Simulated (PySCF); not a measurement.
Gas-phase reaction: 4 SnHCl3 ⇌ 3 SnCl2 + SnH4 + 6 Cl

Computed with PySCF (xtb for GFN2) and rigid-rotor harmonic-oscillator thermochemistry at 1 bar. † marks an energy on the PBE0/def2-TZVP geometry and frequencies; other levels use their own. MP2 freezes the core. Open shells (unrestricted): Cl (multiplicity 2); the rest are closed-shell singlets. GFN2 has no spin-polarisation term. Spin-orbit splitting is ignored; it lowers the true energy and changes the entropy of Cl. Sn: scalar-relativistic def2 core potential, no spin-orbit coupling. SnHCl3: computed as isolated molecules; such fragments, hydroxides, amides, oligomers or adducts are transient or little studied in the gas. MP2 isn't extrapolated to the basis-set limit.

```json
[
 {"level": "BLYP/def2-TZVP†", "ΔH°(298 K), kJ": "1392"},
 {"level": "GFN2-xTB", "ΔH°(298 K), kJ": "1113"},
 {"level": "MP2/def2-SVP†", "ΔH°(298 K), kJ": "(withheld)"},
 {"level": "PBE0/def2-TZVP", "ΔH°(298 K), kJ": "1605"},
 {"level": "ωB97X-V/def2-TZVP†", "ΔH°(298 K), kJ": "(withheld)"}
]
```

**Question.** What belongs in the gaps?

**Answer.** 
- MP2/def2-SVP†, ΔH°(298 K), kJ: 1586
- ωB97X-V/def2-TZVP†, ΔH°(298 K), kJ: 1659
